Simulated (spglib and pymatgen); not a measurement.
NaGdSe₂: trigonal, a = 4.1707 Å, b = 4.1707 Å, c = 20.7370 Å, α = 90.00°, β = 90.00°, γ = 120.00°.

### Question
Compute d for (3 -2 -1) and (-2 3 0) and their interplanar angle.

### Answer
d(3 -2 -1) = 1.362 Å, d(-2 3 0) = 1.365 Å, angle between normals 141.6°; both lie in the zone [325].

### Question
Compute d for (102) and (-1 2 3) and their interplanar angle.

### Answer
d(102) = 3.411 Å, d(-1 2 3) = 1.996 Å, angle between normals 84.5°; both lie in the zone [-4 -5 2].

### Question
Compute d for (-1 3 2) and (3 -2 0) and their interplanar angle.

### Answer
d(-1 3 2) = 1.354 Å, d(3 -2 0) = 1.365 Å, angle between normals 119.7°; both lie in the zone [4 6 -7].

Coordinates from mp-999489 of the Materials Project (computed, not measured). By spglib and pymatgen, symprec 0.01 Å.
